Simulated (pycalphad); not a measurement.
Computed with pycalphad from the COST 507 light-alloy database (1999), at 1 atm. These are 1990s assessments: newer ones move some temperatures and phases. Phase fractions are per mole of atoms. Diffusion is slow at the low end, where real alloys seldom reach equilibrium.

Question: Give the equilibrium state of Zn-39Cu (at.%) at 350 K.

Answer: CUZN_GAMMA, fraction 0.971, with 38.7 Cu at.%; BCC_B2, fraction 0.029, with 48.7 Cu at.%.

Question: Give the equilibrium state of Zn-39Cu (at.%) at 1100 K.

Answer: CUZN_GAMMA, fraction 0.925, with 39.2 Cu at.%; LIQUID, fraction 0.075, with 36.3 Cu at.%.

Database names, with the compositions (at.%) that they take in these runs: CUZN_GAMMA: Zn 61 Cu 39. BCC_B2 is ordered bcc (B2).
